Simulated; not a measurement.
Molecule: C4H5O2 (charge -1, singlet). It need not be the lowest isomer of its formula. Whether it binds its extra electron was not tested at this geometry. 
Coordinates optimised at B3LYP-D3(BJ)/def2-TZVP:
SMILES: [CH2-]C(=O)C(C)=O
```xyz
11

C      1.9317    -0.2333     0.0495
C      0.6237    -0.4700    -0.3048
O      0.1439    -1.3558    -1.0841
C     -0.4075     0.4719     0.3331
O     -0.1659     1.3862     1.1061
C     -1.8442     0.1876    -0.0759
H      2.7253    -0.8511    -0.3544
H      2.1780     0.5679     0.7312
H     -1.9356     0.2488    -1.1616
H     -2.1017    -0.8416     0.1800
H     -2.5113     0.8957     0.4171
```
Charge -1, spin multiplicity 1.

Total electronic energies in hartree. Correlated levels leave the core frozen unless marked. No spin-orbit coupling. Non-relativistic unless marked X2C. CBS marks a two-point X^-3 extrapolation of the correlation energy; Hartree-Fock from the larger set. [CCSD(T)-MP2]/basis is that difference in the basis named.

The Hartree-Fock reference is unstable (checked in the largest basis), which strains HF and MP2. 

| level | program | energy (Eh) |
|---|---|---|
| HF/STO-3G | unnamed code | -299.97534 |
| HF/cc-pVDZ | unnamed code | -304.10474 |
| RI-HF/cc-pVTZ | unnamed code | -304.19685 |
| r2SCAN-D4/def2-TZVPD | unnamed code + dftd4 | -305.85939 |
| HSE06-D3(BJ)/def2-TZVPD | unnamed code + dftd3 | -305.65984 |
| CCSD/aug-cc-pVDZ | unnamed code | -305.13033 |
| X2C-CCSD(T)/cc-pVTZ-DK | unnamed code | -305.56461 |
| CCSD(T) with core electrons/cc-pwCVTZ | unnamed code | -305.72117 |
| RI-MP2/CBS(aug-cc-pVTZ,aug-cc-pVQZ)+[CCSD(T)-MP2]/aug-cc-pVDZ | unnamed code | -305.5711 |

Totals of different functionals don't rank their quality; only differences between species are comparable.
